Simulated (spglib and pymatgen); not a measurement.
```
SmPPd
1.0
    4.19037     0.00000     0.00000
   -2.09519     3.62897     0.00000
    0.00000     0.00000     7.73665
Sm P Pd
2 2 2
Direct
  0.00000   0.00000   0.50000
  0.00000   0.00000   0.00000
  0.66667   0.33333   0.25000
  0.33333   0.66667   0.75000
  0.33333   0.66667   0.25000
  0.66667   0.33333   0.75000
```

**Question.** Give the reciprocal lattice vectors (with 2π) and the volume of the Brillouin zone.

**Answer.** rows in 1/Å:
```
1.4994  0.8657  0.0000
0.0000  1.7314  0.0000
0.0000  0.0000  0.8121
```

Zone volume 2.108 Å⁻³.

**Question.** Reduce the Γ-centred 12×12×6 Monkhorst–Pack mesh by symmetry and time reversal: how many points are left?

**Answer.** 76 of 864.

Structure: Materials Project mp-10868, relaxed with DFT. By spglib and pymatgen, symprec 0.01 Å.
